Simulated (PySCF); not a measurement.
Gas-phase reaction: GeO + Ge2H6 → 3 GeH2 + O

Energies from PySCF, thermal terms from the rigid-rotor harmonic-oscillator model, ideal gas at 1 bar. † marks an energy on the PBE0/def2-TZVP geometry and frequencies; other levels use their own. MP2 and CCSD(T) freeze the core. 6-31G* has spherical d functions here. Open shells (unrestricted): O (multiplicity 3, electronic degeneracy 9); the rest are closed-shell singlets. Spin-orbit splitting is ignored; it lowers the true energy and changes the entropy of O. Ge: all electrons, no relativistic terms. GeH2: computed as isolated molecules; such fragments, hydroxides, amides, oligomers or adducts are transient or little studied in the gas. MP2 isn't extrapolated to the basis-set limit; its ΔH°(298 K) is 926.9 kJ in def2-SVP and 974.0 kJ in def2-TZVPP. CCSD(T) isn't extrapolated to the basis-set limit; its ΔH°(298 K) is 835.5 kJ in def2-SVP and 881.4 kJ in def2-TZVPP. The harmonic model lacks anharmonicity and excited electronic states, which grow with temperature; levels with a mode under 35 cm⁻¹ are left out. Internal rotation in Ge2H6 is treated as a harmonic vibration of one conformer, which makes the entropy rough. Warning, large T1 diagnostic: GeO (CCSD(T)/def2-SVP†).

ΔH° and ΔS° at 298 K: BLYP/def2-TZVP† 850 kJ, 299 J/K; CCSD(T)/def2-SVP† 836 kJ, 299 J/K; HF/6-31G* 544 kJ, 302 J/K; MP2/def2-SVP† 927 kJ, 299 J/K; MP2/def2-TZVPP† 974 kJ, 299 J/K.

**Question.** With the heat capacities included, give log10 K (1 bar) at 500, 800, 1200, 1600, 2000 K from BLYP/def2-TZVP†, CCSD(T)/def2-SVP†, HF/6-31G*, MP2/def2-SVP†, MP2/def2-TZVPP†.

**Answer.** 
```json
[
 {"T (K)": "500", "BLYP/def2-TZVP†": "-73.1", "CCSD(T)/def2-SVP†": "-71.6", "HF/6-31G*": "-41.0", "MP2/def2-SVP†": "-81.2", "MP2/def2-TZVPP†": "-86.1"},
 {"T (K)": "800", "BLYP/def2-TZVP†": "-39.9", "CCSD(T)/def2-SVP†": "-38.9", "HF/6-31G*": "-19.7", "MP2/def2-SVP†": "-44.9", "MP2/def2-TZVPP†": "-48.0"},
 {"T (K)": "1200", "BLYP/def2-TZVP†": "-21.5", "CCSD(T)/def2-SVP†": "-20.9", "HF/6-31G*": "-8.0", "MP2/def2-SVP†": "-24.8", "MP2/def2-TZVPP†": "-26.9"},
 {"T (K)": "1600", "BLYP/def2-TZVP†": "-12.4", "CCSD(T)/def2-SVP†": "-11.9", "HF/6-31G*": "-2.2", "MP2/def2-SVP†": "-14.9", "MP2/def2-TZVPP†": "-16.4"},
 {"T (K)": "2000", "BLYP/def2-TZVP†": "-7.0", "CCSD(T)/def2-SVP†": "-6.6", "HF/6-31G*": "1.3", "MP2/def2-SVP†": "-9.0", "MP2/def2-TZVPP†": "-10.2"}
]
```
